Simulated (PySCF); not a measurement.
Input file for PySCF: R-M06-2X/6-31G* on CH6Si2 (SMILES C[Si][SiH3]), a point of a torsion scan.

```python
from pyscf import gto, scf, dft, mp
from pyscf.data.elements import chemcore

mol = gto.M(
    atom='''
    C     1.75256915   -0.01339511    0.06155782
    Si    0.19038876    0.64003201   -0.86251110
    Si   -1.05940685   -1.21305522   -1.38161992
    H     2.32717398   -0.69423226   -0.56539845
    H     2.41965469    0.79362590    0.35803850
    H     1.47818758   -0.55511148    0.96601007
    H    -0.82447038   -2.64954141   -1.14502951
    H    -1.28558814   -1.13950090   -2.83836528
    H    -2.38065689   -0.97741325   -0.76689967
    ''',
    basis='6-31g*',
    cart=True,
    charge=0, spin=0, verbose=3, max_memory=1800)
mf = dft.RKS(mol, xc='m062x')
mf.conv_tol = 1e-8
mf.max_cycle = 100
mf.kernel()
if not mf.converged:
    mf = mf.newton().run(mf.mo_coeff, mf.mo_occ)
```

The log:

```
converged SCF energy = -620.510382640323
```

The run converged.

Cost: about 40 core-seconds (a rough figure).
